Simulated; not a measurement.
These are PBE (plane waves, PAW) values and carry that method's errors.

Input of a path-integral MD segment:

Input for a build of the program from before 0.2:
```yaml
crystal:
  lattice:
    - [8.083918, 0.0, 0.0]
    - [0.0, 8.083918, 0.0]
    - [0.0, 0.0, 8.083918]
  atoms:
    - { symbol: Al, position_ang: [1.11399614, -0.25049924, 1.03481642] }
    - { symbol: Al, position_ang: [1.48271039, 1.53077232, 3.19121818] }
    - { symbol: Al, position_ang: [3.45412537, -0.21231911, 3.02325096] }
    - { symbol: Al, position_ang: [3.67829084, 1.91219982, 1.09832046] }
    - { symbol: Al, position_ang: [1.62223333, -0.12526804, 5.03234683] }
    - { symbol: Al, position_ang: [1.63473931, 2.0762019, 6.9248234] }
    - { symbol: Al, position_ang: [3.32881471, 0.03787131, 7.26332254] }
    - { symbol: Al, position_ang: [3.53495103, 1.92772356, 5.07721591] }
    - { symbol: Al, position_ang: [1.41010476, 3.92424812, 0.98284678] }
    - { symbol: Al, position_ang: [1.15777658, 5.96197595, 2.98755986] }
    - { symbol: Al, position_ang: [3.51290477, 3.87210564, 2.87905176] }
    - { symbol: Al, position_ang: [3.26984791, 5.95760705, 0.96313339] }
    - { symbol: Al, position_ang: [1.21685688, 3.89293243, 4.83949122] }
    - { symbol: Al, position_ang: [1.4319974, 5.9277037, 6.98842143] }
    - { symbol: Al, position_ang: [3.5072301, 3.93584994, 6.93770075] }
    - { symbol: Al, position_ang: [3.21270198, 5.82187983, 4.92866684] }
    - { symbol: Al, position_ang: [5.33691154, -0.13422186, 1.30286892] }
    - { symbol: Al, position_ang: [5.46607505, 1.45172664, 3.07255534] }
    - { symbol: Al, position_ang: [7.34328228, -0.38532772, 3.13903171] }
    - { symbol: Al, position_ang: [7.71836933, 1.83910827, 1.01069985] }
    - { symbol: Al, position_ang: [5.27331965, -0.34553722, 5.23386228] }
    - { symbol: Al, position_ang: [5.62159283, 1.82220457, 7.2131435] }
    - { symbol: Al, position_ang: [7.68995903, -0.26255458, 7.21190153] }
    - { symbol: Al, position_ang: [7.58403028, 1.60071559, 5.19060206] }
    - { symbol: Al, position_ang: [5.60688917, 3.71369131, 0.94647657] }
    - { symbol: Al, position_ang: [5.48637282, 5.67716649, 3.02895806] }
    - { symbol: Al, position_ang: [7.48069926, 3.65416838, 2.99383864] }
    - { symbol: Al, position_ang: [7.30764942, 5.76429722, 0.93584103] }
    - { symbol: Al, position_ang: [5.6738419, 3.4715893, 4.93413843] }
    - { symbol: Al, position_ang: [5.53290481, 5.70181583, 7.05004084] }
    - { symbol: Al, position_ang: [7.69346897, 3.99128025, 6.94701862] }
    - { symbol: Al, position_ang: [7.25478262, 5.87537897, 5.05340327] }
kpoints:
  mp_grid: { grid: [1, 1, 1], shift: [0.25, 0.25, 0.25] }
basis:
  ecutwfc: 420
  ecutrho_ratio: 4
  xc_grid: 2
hamiltonian:
  xc: pbe
  pseudopotentials: { kind: paw }
scf:
  occupations: { method: fermi_dirac, width: 0.086 }
  n_bands: 66
  lower_state_search: "off"
md:
  timestep: 2.0
  n_steps: 1297
  ensemble: nvt_langevin
  temperature: 600.0
  friction: 0.0108
  initial_velocities: maxwell_boltzmann
  seed: 702451
  beads: auto
  quantum_up_to: 360.0
output:
  stress: true
```

Lines of its output, one a step:

```
3 beads hold the quantum spread of springs up to 360 cm⁻¹ to 0.55 % (root mean square; 1.2 % at the most)
md step     0: t =     0.00 fs  T =   581.3 K  F+E_penalty+E_count = -17196.33336863 eV  E_kin = 2.404236 eV  of the centre of 3 beads  E_kin of the nuclei = 2.481792 eV  beads 0.0000 Å about it  conserved = -17189.39954545 eV  P_inst = 3.9379 GPa  (6 SCF iter…
md step     1: t =     2.00 fs  T =   585.9 K  F+E_penalty+E_count = -17196.34652663 eV  E_kin = 2.423552 eV  of the centre of 3 beads  E_kin of the nuclei = 2.483794 eV  beads 0.0048 Å about it  conserved = -17189.39970769 eV  P_inst = 3.9311 GPa  (15 SCF ite…
md step     2: t =     4.00 fs  T =   613.7 K  F+E_penalty+E_count = -17196.37476722 eV  E_kin = 2.538547 eV  of the centre of 3 beads  E_kin of the nuclei = 2.489138 eV  beads 0.0094 Å about it  conserved = -17189.39989002 eV  P_inst = 3.9153 GPa  (15 SCF ite…
md step     3: t =     6.00 fs  T =   618.2 K  F+E_penalty+E_count = -17196.40998470 eV  E_kin = 2.556963 eV  of the centre of 3 beads  E_kin of the nuclei = 2.495735 eV  beads 0.0133 Å about it  conserved = -17189.39992705 eV  P_inst = 3.8961 GPa  (16 SCF ite…
md step     4: t =     8.00 fs  T =   609.2 K  F+E_penalty+E_count = -17196.44763545 eV  E_kin = 2.520043 eV  of the centre of 3 beads  E_kin of the nuclei = 2.501709 eV  beads 0.0162 Å about it  conserved = -17189.39993335 eV  P_inst = 3.8755 GPa  (16 SCF ite…
md step     5: t =    10.00 fs  T =   599.9 K  F+E_penalty+E_count = -17196.48119763 eV  E_kin = 2.481372 eV  of the centre of 3 beads  E_kin of the nuclei = 2.506641 eV  beads 0.0184 Å about it  conserved = -17189.40007913 eV  P_inst = 3.8570 GPa  (16 SCF ite…
md step     6: t =    12.00 fs  T =   598.9 K  F+E_penalty+E_count = -17196.50070377 eV  E_kin = 2.477445 eV  of the centre of 3 beads  E_kin of the nuclei = 2.511644 eV  beads 0.0200 Å about it  conserved = -17189.40024298 eV  P_inst = 3.8481 GPa  (16 SCF ite…
md step     7: t =    14.00 fs  T =   652.0 K  F+E_penalty+E_count = -17196.51729611 eV  E_kin = 2.696979 eV  of the centre of 3 beads  E_kin of the nuclei = 2.516592 eV  beads 0.0214 Å about it  conserved = -17189.40092635 eV  P_inst = 3.8379 GPa  (16 SCF ite…
md step     8: t =    16.00 fs  T =   666.6 K  F+E_penalty+E_count = -17196.53148409 eV  E_kin = 2.757350 eV  of the centre of 3 beads  E_kin of the nuclei = 2.521298 eV  beads 0.0226 Å about it  conserved = -17189.40121187 eV  P_inst = 3.8277 GPa  (17 SCF ite…
md step     9: t =    18.00 fs  T =   675.6 K  F+E_penalty+E_count = -17196.53658430 eV  E_kin = 2.794695 eV  of the centre of 3 beads  E_kin of the nuclei = 2.526420 eV  beads 0.0236 Å about it  conserved = -17189.40127758 eV  P_inst = 3.8266 GPa  (16 SCF ite…
md step    10: t =    20.00 fs  T =   649.9 K  F+E_penalty+E_count = -17196.52943581 eV  E_kin = 2.688379 eV  of the centre of 3 beads  E_kin of the nuclei = 2.531464 eV  beads 0.0245 Å about it  conserved = -17189.40079611 eV  P_inst = 3.8375 GPa  (16 SCF ite…
md step    11: t =    22.00 fs  T =   659.3 K  F+E_penalty+E_count = -17196.51525447 eV  E_kin = 2.727254 eV  of the centre of 3 beads  E_kin of the nuclei = 2.535716 eV  beads 0.0254 Å about it  conserved = -17189.40108032 eV  P_inst = 3.8568 GPa  (16 SCF ite…
md step    12: t =    24.00 fs  T =   627.2 K  F+E_penalty+E_count = -17196.49549347 eV  E_kin = 2.594506 eV  of the centre of 3 beads  E_kin of the nuclei = 2.540560 eV  beads 0.0265 Å about it  conserved = -17189.40062603 eV  P_inst = 3.8826 GPa  (16 SCF ite…
md step    13: t =    26.00 fs  T =   623.1 K  F+E_penalty+E_count = -17196.47741624 eV  E_kin = 2.577205 eV  of the centre of 3 beads  E_kin of the nuclei = 2.543863 eV  beads 0.0274 Å about it  conserved = -17189.40065902 eV  P_inst = 3.9071 GPa  (15 SCF ite…
md step    14: t =    28.00 fs  T =   604.2 K  F+E_penalty+E_count = -17196.45711409 eV  E_kin = 2.499169 eV  of the centre of 3 beads  E_kin of the nuclei = 2.544408 eV  beads 0.0277 Å about it  conserved = -17189.40022671 eV  P_inst = 3.9344 GPa  (15 SCF ite…
md step    15: t =    30.00 fs  T =   579.7 K  F+E_penalty+E_count = -17196.42864998 eV  E_kin = 2.397726 eV  of the centre of 3 beads  E_kin of the nuclei = 2.543400 eV  beads 0.0277 Å about it  conserved = -17189.40016734 eV  P_inst = 3.9691 GPa  (15 SCF ite…
md step    16: t =    32.00 fs  T =   542.3 K  F+E_penalty+E_count = -17196.39928133 eV  E_kin = 2.243116 eV  of the centre of 3 beads  E_kin of the nuclei = 2.542682 eV  beads 0.0273 Å about it  conserved = -17189.39989788 eV  P_inst = 4.0035 GPa  (15 SCF ite…
md step    17: t =    34.00 fs  T =   525.2 K  F+E_penalty+E_count = -17196.37405514 eV  E_kin = 2.172340 eV  of the centre of 3 beads  E_kin of the nuclei = 2.543155 eV  beads 0.0271 Å about it  conserved = -17189.39988685 eV  P_inst = 4.0333 GPa  (16 SCF ite…
md step    18: t =    36.00 fs  T =   575.6 K  F+E_penalty+E_count = -17196.35514319 eV  E_kin = 2.380986 eV  of the centre of 3 beads  E_kin of the nuclei = 2.543633 eV  beads 0.0269 Å about it  conserved = -17189.39994673 eV  P_inst = 4.0579 GPa  (15 SCF ite…
md step    19: t =    38.00 fs  T =   608.4 K  F+E_penalty+E_count = -17196.34035973 eV  E_kin = 2.516416 eV  of the centre of 3 beads  E_kin of the nuclei = 2.543817 eV  beads 0.0268 Å about it  conserved = -17189.39989374 eV  P_inst = 4.0797 GPa  (15 SCF ite…
md step    20: t =    40.00 fs  T =   595.9 K  F+E_penalty+E_count = -17196.33549516 eV  E_kin = 2.464831 eV  of the centre of 3 beads  E_kin of the nuclei = 2.543846 eV  beads 0.0268 Å about it  conserved = -17189.39999856 eV  P_inst = 4.0922 GPa  (15 SCF ite…
md step    21: t =    42.00 fs  T =   608.3 K  F+E_penalty+E_count = -17196.34024215 eV  E_kin = 2.516119 eV  of the centre of 3 beads  E_kin of the nuclei = 2.542988 eV  beads 0.0268 Å about it  conserved = -17189.40030194 eV  P_inst = 4.0934 GPa  (15 SCF ite…
md step    22: t =    44.00 fs  T =   611.5 K  F+E_penalty+E_count = -17196.35187278 eV  E_kin = 2.529545 eV  of the centre of 3 beads  E_kin of the nuclei = 2.542343 eV  beads 0.0268 Å about it  conserved = -17189.40032106 eV  P_inst = 4.0825 GPa  (15 SCF ite…
md step    23: t =    46.00 fs  T =   593.9 K  F+E_penalty+E_count = -17196.37377490 eV  E_kin = 2.456519 eV  of the centre of 3 beads  E_kin of the nuclei = 2.540994 eV  beads 0.0267 Å about it  conserved = -17189.40025574 eV  P_inst = 4.0562 GPa  (15 SCF ite…
md step    24: t =    48.00 fs  T =   602.5 K  F+E_penalty+E_count = -17196.39778755 eV  E_kin = 2.492120 eV  of the centre of 3 beads  E_kin of the nuclei = 2.539929 eV  beads 0.0266 Å about it  conserved = -17189.40042597 eV  P_inst = 4.0270 GPa  (15 SCF ite…
md step    25: t =    50.00 fs  T =   630.0 K  F+E_penalty+E_count = -17196.42039508 eV  E_kin = 2.606007 eV  of the centre of 3 beads  E_kin of the nuclei = 2.540486 eV  beads 0.0267 Å about it  conserved = -17189.40069581 eV  P_inst = 3.9965 GPa  (15 SCF ite…
md step    26: t =    52.00 fs  T =   676.3 K  F+E_penalty+E_count = -17196.44652999 eV  E_kin = 2.797306 eV  of the centre of 3 beads  E_kin of the nuclei = 2.540351 eV  beads 0.0267 Å about it  conserved = -17189.40111611 eV  P_inst = 3.9587 GPa  (15 SCF ite…
md step    27: t =    54.00 fs  T =   645.3 K  F+E_penalty+E_count = -17196.47445809 eV  E_kin = 2.669100 eV  of the centre of 3 beads  E_kin of the nuclei = 2.538834 eV  beads 0.0264 Å about it  conserved = -17189.40087228 eV  P_inst = 3.9169 GPa  (15 SCF ite…
md step    28: t =    56.00 fs  T =   659.5 K  F+E_penalty+E_count = -17196.49546563 eV  E_kin = 2.727894 eV  of the centre of 3 beads  E_kin of the nuclei = 2.537647 eV  beads 0.0262 Å about it  conserved = -17189.40131727 eV  P_inst = 3.8792 GPa  (15 SCF ite…
md step    29: t =    58.00 fs  T =   686.7 K  F+E_penalty+E_count = -17196.50456244 eV  E_kin = 2.840537 eV  of the centre of 3 beads  E_kin of the nuclei = 2.537749 eV  beads 0.0263 Å about it  conserved = -17189.40160355 eV  P_inst = 3.8499 GPa  (15 SCF ite…
md step    30: t =    60.00 fs  T =   701.4 K  F+E_penalty+E_count = -17196.49883823 eV  E_kin = 2.901113 eV  of the centre of 3 beads  E_kin of the nuclei = 2.540459 eV  beads 0.0270 Å about it  conserved = -17189.40159450 eV  P_inst = 3.8338 GPa  (15 SCF ite…
md step    31: t =    62.00 fs  T =   700.9 K  F+E_penalty+E_count = -17196.48110652 eV  E_kin = 2.898994 eV  of the centre of 3 beads  E_kin of the nuclei = 2.544632 eV  beads 0.0278 Å about it  conserved = -17189.40140926 eV  P_inst = 3.8294 GPa  (15 SCF ite…
md step    32: t =    64.00 fs  T =   712.8 K  F+E_penalty+E_count = -17196.45835057 eV  E_kin = 2.948274 eV  of the centre of 3 beads  E_kin of the nuclei = 2.547787 eV  beads 0.0282 Å about it  conserved = -17189.40148459 eV  P_inst = 3.8284 GPa  (15 SCF ite…
md step    33: t =    66.00 fs  T =   681.0 K  F+E_penalty+E_count = -17196.43321289 eV  E_kin = 2.816810 eV  of the centre of 3 beads  E_kin of the nuclei = 2.550456 eV  beads 0.0284 Å about it  conserved = -17189.40126676 eV  P_inst = 3.8281 GPa  (15 SCF ite…
md step    34: t =
```
